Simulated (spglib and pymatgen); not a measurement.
## Ag9Ge2IO8 in C2/m

```cif
data_Ag18Ge4I2O16
_chemical_formula_sum 'Ag18 Ge4 I2 O16'
_space_group_name_H-M_alt 'C2/m'
_space_group_IT_number 12
_space_group_name_Hall '-C 2y'
_cell_length_a 17.96828
_cell_length_b 7.01107
_cell_length_c 5.77900
_cell_angle_alpha 90.000
_cell_angle_beta 105.773
_cell_angle_gamma 90.000
loop_
_atom_site_label
_atom_site_type_symbol
_atom_site_symmetry_multiplicity
_atom_site_Wyckoff_symbol
_atom_site_fract_x
_atom_site_fract_y
_atom_site_fract_z
_atom_site_occupancy
Ag1 Ag 4 i 0.17870 0.00000 0.71620 1
Ag2 Ag 4 h 0.50000 0.21900 0.50000 1
Ag3 Ag 8 j 0.17740 0.22390 0.29120 1
Ag4 Ag 2 b 0.00000 0.50000 0.00000 1
Ge1 Ge 4 i 0.34090 0.00000 0.21510 1
I1 I 2 a 0.00000 0.00000 0.00000 1
O1 O 4 i 0.23780 0.00000 0.12570 1
O2 O 8 j 0.37520 0.20480 0.39800 1
O3 O 4 i 0.12600 0.50000 0.04850 1
```

Problem. Decompose the zone-centre vibrations into irreducible representations and say which are IR or Raman active.

Solution. Point group 2/m, 20 atoms in the primitive cell, 60 modes. Γ = 15Ag + 12Bg + 13Au + 20Bu. Acoustic: Au + 2Bu. IR active: 12Au + 18Bu. Raman active: 15Ag + 12Bg. Silent: none. (Labels as in phonopy's character tables, standard setting.)

Structure: Materials Project mp-561034, relaxed with DFT. Worked out with spglib and pymatgen to 0.01 Å.
